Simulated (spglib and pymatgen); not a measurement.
Film: BaYCuSe3, Cmcm (No. 63), a = 4.1916 Å, b = 14.1452 Å, c = 10.7007 Å, α = β = γ = 90.00°.

Substrate: SrTiO3, Pm-3m (No. 221), a = b = c = 3.9127 Å, α = β = γ = 90.00°; face (110).

Q: How well do low-index faces of BaYCuSe3 match SrTiO3 (110)? Give a small common cell within about 3 % in length and 1 % in angle.

A: This is not unique; one that fits is lattice matching after Zur and McGill, cells up to 250 Å², about 3 % in length and 1 % in angle, strain as put on the film; geometry alone, chemistry at the interface ignored.

```
film face  film meshes  substrate meshes  area (Å²)  side 1 (Å)  side 2 (Å)  angle (°)  strain 1 (%)  strain 2 (%)
---------  -----------  ----------------  ---------  ----------  ----------  ---------  ------------  ------------
(100)             none                 –          –           –           –          –             –             –
(010)             none                 –          –           –           –          –             –             –
(001)                8                11      238.2        9.58       25.05       82.7          +1.3          -0.9
(110)             none                 –          –           –           –          –             –             –
```

SrTiO3: Coordinates from mp-5229 of the Materials Project (computed, not measured).

The structure is the DFT-relaxed one (GGA, GGA+U or r2SCAN) of Materials Project entry mp-1101801. By spglib and pymatgen, symprec 0.01 Å.
